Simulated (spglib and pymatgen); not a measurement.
**Lu4Ni2C5: one structure**

The cell below is in an arbitrary setting: basis, origin, orientation and order of atoms are not standard.

```
Lu4Ni2C5
1.0
    0.00000    11.30983     0.00000
   -3.50167     0.00000     0.00000
    3.50167    11.30983     3.62363
C Lu Ni
5 4 2
Direct
  0.46703   0.23984   0.63287
  0.80139   0.23984   0.63287
  0.15919   0.44240   0.83543
  0.42378   0.45027   0.34330
  0.70411   0.44240   0.83543
  0.23112   0.44038   0.33341
  0.63622   0.44038   0.33341
  0.93298   0.44107   0.83410
  0.64605   0.72800   0.62103
  0.25043   0.73927   0.13230
  0.01913   0.73927   0.13230
```

### Question
Find the space group, the conventional cell and the occupied Wyckoff positions.

### Answer
Orthorhombic, point group mm2, Pearson symbol oP11; the primitive cell holds 11 atoms. Sites, in one of the equivalent choices of origin:

Space group Pmm2 (No. 25); a = 3.502 Å, b = 11.310 Å, c = 3.624 Å, α = β = γ = 90.00°

```
atom  site  symmetry       x       y       z
----  ----  --------  ------  ------  ------
Lu      2h       m..  0.5000  0.2026  0.5000
Lu      1d       mm2  0.5000  0.5000  0.7876
Lu      1a       mm2  0.0000  0.0000  0.0007
Ni      2g       m..  0.0000  0.3844  0.2989
C       2g       m..  0.0000  0.2275  0.0020
C       2g       m..  0.0000  0.3328  0.7994
C       1c       mm2  0.5000  0.0000  0.5099
```

Coordinates from mp-1207163 of the Materials Project (computed, not measured). Analysis: spglib and pymatgen, 0.01 Å.
